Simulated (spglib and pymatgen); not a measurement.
**Rb₃IrF₆: a form to analyse**

Space group Fm-3m (No. 225); a = b = c = 9.333 Å, α = β = γ = 90.00°

```csv
atom,site,symmetry,x,y,z
Rb,8c,-43m,0.2500,0.2500,0.2500
Rb,4b,m-3m,0.5000,0.5000,0.5000
Ir,4a,m-3m,0.0000,0.0000,0.0000
F,24e,4m.m,0.0000,0.0000,0.2183
```

**Question.** List the spots of the zero-order Laue zone for the beam along [010].

**Answer.** one of each Friedel pair, out to 0.64 1/Å (kinematic intensities, thin crystal, no double diffraction; above 0.5 % of the strongest):

| hkl | g (1/Å) | d (Å) | I (%) |
|---|---|---|---|
| 200 | 0.214 | 4.667 | 5.3 |
| 002 | 0.214 | 4.667 | 5.3 |
| 202 | 0.303 | 3.300 | 71 |
| 2 0 -2 | 0.303 | 3.300 | 71 |
| 400 | 0.429 | 2.333 | 100 |
| 004 | 0.429 | 2.333 | 100 |
| 402 | 0.479 | 2.087 | 2.4 |
| 4 0 -2 | 0.479 | 2.087 | 2.4 |
| 204 | 0.479 | 2.087 | 2.4 |
| 2 0 -4 | 0.479 | 2.087 | 2.4 |
| 404 | 0.606 | 1.650 | 52 |
| 4 0 -4 | 0.606 | 1.650 | 52 |
| 600 | 0.643 | 1.556 | 3.6 |
| 006 | 0.643 | 1.556 | 3.6 |

Coordinates from mp-1113831 of the Materials Project (computed, not measured). By spglib and pymatgen, symprec 0.01 Å.
